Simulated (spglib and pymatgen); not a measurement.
PrTlCd: hexagonal, a = 4.9643 Å, b = 4.9643 Å, c = 7.7111 Å, α = 90.00°, β = 90.00°, γ = 120.00°.

Task: Give the spacings of the planes (-2 3 3) and (231) and the angle between them.

Result: d(-2 3 3) = 1.373 Å, d(231) = 0.978 Å, angle between normals 64.4°; both lie in the zone [-3 4 -6].

Task: Compute d for (331) and (1 -1 1) and their interplanar angle.

Result: d(331) = 0.823 Å, d(1 -1 1) = 3.755 Å, angle between normals 87.0°; both lie in the zone [2 -1 -3].

Task: Give the spacings of the planes (302) and (201) and the angle between them.

Result: d(302) = 1.343 Å, d(201) = 2.071 Å, angle between normals 4.8°; both lie in the zone [010].

The structure is the DFT-relaxed one (GGA, GGA+U or r2SCAN) of Materials Project entry mp-1018942. Analysis: spglib and pymatgen, 0.01 Å.
